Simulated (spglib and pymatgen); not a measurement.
## Rh3(PbS)2: one structure

Given:

```
CELL_PARAMETERS angstrom
      2.88071     1.66318     4.64736
     -2.88071     1.66318     4.64736
      0.00000    -3.32635     4.64736
ATOMIC_POSITIONS crystal
  Rh 0.50000 0.00000 0.00000
  Rh 0.00000 0.50000 0.00000
  Rh 0.00000 0.00000 0.50000
  Pb 0.50000 0.50000 0.50000
  Pb 0.00000 0.00000 0.00000
  S  0.71771 0.71771 0.71771
  S  0.28229 0.28229 0.28229
```

Problem. Determine the space group and list the independent atoms.

Solution. Trigonal, point group -3m, Pearson symbol hR7; the primitive cell holds 7 atoms. Sites, in one of the equivalent choices of origin:

Space group R-3m, hexagonal axes (No. 166); a = b = 5.761 Å, c = 13.942 Å, α = β = 90.00°, γ = 120.00°

| atom | site | symmetry | x | y | z |
|---|---|---|---|---|---|
| Rh | 9d | .2/m | 0.5000 | 0.5000 | 0.5000 |
| Pb | 3b | -3m | 0.0000 | 0.0000 | 0.5000 |
| Pb | 3a | -3m | 0.0000 | 0.0000 | 0.0000 |
| S | 6c | 3m | 0.0000 | 0.0000 | 0.2823 |

The structure is the DFT-relaxed one (GGA, GGA+U or r2SCAN) of Materials Project entry mp-15652. Analysis: spglib and pymatgen, 0.01 Å.
